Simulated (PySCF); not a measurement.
[Sc(F)2(NH2)] (charge 0, multiplicity 1)

The numbers are results of TPSSh-D3(BJ)/def2-TZVP // BP86-D3(BJ)/def2-SVP run with PySCF, not measurements.

```yaml
HOMO: -6.75 eV
dipole_moment: 2.17 D
LUMO: -2.24 eV
HOMO–LUMO gap: 4.51 eV
charge on the central atom (Mulliken): 1.43 e
charge on the central atom (meta-Löwdin): 1.40 e
total_energy: -1016.6925 Ha
cost: very roughly 3 core-minutes
```

```xyz
6

Sc    -0.0234     0.0734    -0.1413
F     -1.7162     0.5367     0.4152
F      0.5544    -1.6676    -0.2992
N      1.2179     1.5189    -0.6402
H      2.1812     1.4081    -0.9846
H      1.0204     2.5285    -0.6185
```
